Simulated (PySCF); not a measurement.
Gas-phase reaction: 2 WOCl₄ + O₂ → 2 WO₂Cl₂ + 2 Cl₂

Computed with PySCF and rigid-rotor harmonic-oscillator thermochemistry at 1 bar. † marks an energy on the PBE0/def2-TZVP geometry and frequencies; other levels use their own. CCSD(T) freezes the core. Open shells (unrestricted): O₂ (multiplicity 3); the rest are closed-shell singlets. W: scalar-relativistic def2 core potential, no spin-orbit coupling. CCSD(T) isn't extrapolated to the basis-set limit. The harmonic model lacks anharmonicity and excited electronic states, which grow with temperature; levels with a mode under 35 cm⁻¹ are left out. Soft modes under 120 cm⁻¹ make the harmonic entropy rough for WOCl₄, WO₂Cl₂. Warning, large T1 diagnostic: WO₂Cl₂, WOCl₄ (CCSD(T)/def2-SVP†).

ΔH° and ΔS° at 298 K: BLYP/def2-TZVP† -76 kJ, 151 J/K; CCSD(T)/def2-SVP† -18 kJ, 151 J/K; HF/def2-TZVP† 17 kJ, 151 J/K; PBE/def2-SVP 37 kJ, 151 J/K.

Task: With the heat capacities included, give log10 K (1 bar) at 500, 600, 1000, 1600, 1800 K from BLYP/def2-TZVP†, CCSD(T)/def2-SVP†, HF/def2-TZVP†, PBE/def2-SVP.

Result: 
```
T (K)  BLYP/def2-TZVP†  CCSD(T)/def2-SVP†  HF/def2-TZVP†  PBE/def2-SVP
-----  ---------------  -----------------  -------------  ------------
500               15.8                9.7            5.9           3.9
600               14.4                9.3            6.2           4.5
1000              11.5                8.4            6.5           5.6
1600               9.7                7.8            6.6           6.0
1800               9.4                7.7            6.6           6.1
```
